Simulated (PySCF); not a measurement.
Gas-phase reaction: WF₆ + 4 NO ⇌ WO₃ + 2 NF₃ + N₂O

Energies from PySCF (xtb for GFN2), thermal terms from the rigid-rotor harmonic-oscillator model, ideal gas at 1 bar. † marks an energy on the PBE0/def2-TZVP geometry and frequencies; other levels use their own. MP2 freezes the core. Open shells (unrestricted): NO (multiplicity 2); the rest are closed-shell singlets. GFN2 has no spin-polarisation term. Spin-orbit splitting is ignored; it lowers the true energy and changes the entropy of NO. W: scalar-relativistic def2 core potential, no spin-orbit coupling. MP2 isn't extrapolated to the basis-set limit.

| level | ΔH°(298 K), kJ |
|---|---|
| BLYP/def2-TZVP† | (withheld) |
| GFN2-xTB | (withheld) |
| M06-2X/def2-TZVP† | 881 |
| MP2/def2-SVP† | 846 |
| MP2/def2-TZVPP† | (withheld) |
| PBE/def2-SVP | 764 |
| PBE0/def2-SVP† | 874 |
| PBE0/def2-TZVP | (withheld) |
| r2SCAN/def2-TZVP† | 836 |
| ωB97M-V/def2-TZVP† | 904 |

What belongs in the gaps?


- BLYP/def2-TZVP†, ΔH°(298 K), kJ: 813
- GFN2-xTB, ΔH°(298 K), kJ: 759
- MP2/def2-TZVPP†, ΔH°(298 K), kJ: 766
- PBE0/def2-TZVP, ΔH°(298 K), kJ: 835
